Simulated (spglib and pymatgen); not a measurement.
Film: CeAlSi, I4₁md (No. 109), a = b = 4.2340 Å, c = 14.6950 Å, α = β = γ = 90.00°.

Substrate: Ge, Fd-3m, origin choice 1 (No. 227), a = b = c = 5.6749 Å, α = β = γ = 90.00°; face (111).

Q: Find a small coincidence cell for low-index faces of CeAlSi on Ge (111), and its misfit.

A: Several could match; the one computed here: lattice matching after Zur and McGill, cells up to 250 Å², about 3 % in length and 1 % in angle, strain as put on the film; geometry alone, chemistry at the interface ignored.

```json
[
 {"film face": "(001)", "film meshes": "12", "substrate meshes": "15", "area (Å²)": "209.2", "side 1 (Å)": "12.04", "side 2 (Å)": "18.39", "angle (°)": "70.9", "strain 1 (%)": "+0.5", "strain 2 (%)": "-2.9"},
 {"film face": "(100)", "film meshes": "none", "substrate meshes": "–", "area (Å²)": "–", "side 1 (Å)": "–", "side 2 (Å)": "–", "angle (°)": "–", "strain 1 (%)": "–", "strain 2 (%)": "–"},
 {"film face": "(110)", "film meshes": "none", "substrate meshes": "–", "area (Å²)": "–", "side 1 (Å)": "–", "side 2 (Å)": "–", "angle (°)": "–", "strain 1 (%)": "–", "strain 2 (%)": "–"},
 {"film face": "(101)", "film meshes": "7", "substrate meshes": "16", "area (Å²)": "223.1", "side 1 (Å)": "8.03", "side 2 (Å)": "27.80", "angle (°)": "90.0", "strain 1 (%)": "+1.2", "strain 2 (%)": "-2.7"}
]
```

Ge: Structure: Materials Project mp-32, relaxed with DFT.

Coordinates from mp-1206597 of the Materials Project (computed, not measured). Worked out with spglib and pymatgen to 0.01 Å.
